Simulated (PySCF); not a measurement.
Gas-phase reaction: 2 SiHF2 + 2 SiF4 + H2 → 4 SiHF3

Energies from PySCF (xtb for GFN2), thermal terms from the rigid-rotor harmonic-oscillator model, ideal gas at 1 bar. † marks an energy on the PBE0/def2-TZVP geometry and frequencies; other levels use their own. CCSD(T) freezes the core. 6-31G* has spherical d functions here. Open shells (unrestricted): SiHF2 (multiplicity 2); the rest are closed-shell singlets. GFN2 has no spin-polarisation term. B3LYP is the form with VWN-RPA correlation. SiHF2: computed as isolated molecules; such fragments, hydroxides, amides, oligomers or adducts are transient or little studied in the gas. CCSD(T) isn't extrapolated to the basis-set limit; its ΔH°(298 K) is -403.6 kJ in def2-SVP and -402.9 kJ in def2-TZVPP. The harmonic model lacks anharmonicity and excited electronic states, which grow with temperature; levels with a mode under 35 cm⁻¹ are left out.

```tsv
level	ΔE electronic, kJ	ΔH°(298 K), kJ	ΔS°(298 K), J/K	ΔG°(1600 K), kJ
B3LYP/6-31G*	-408	-388	-131	-165
CCSD(T)/def2-SVP†	-422	-404	-130	-184
GFN2-xTB	-571	-552	-130	-340
HF/6-31G*	-383	-361	-131	-137
PBE/def2-SVP	-392	-373	-131	-153
PBE0/def2-SVP†	-408	-389	-130	-170
r2SCAN/def2-TZVP†	-386	-367	-130	-148
```
ΔH° is lowest at GFN2-xTB and highest at HF/6-31G*. No reference value is set beside these.
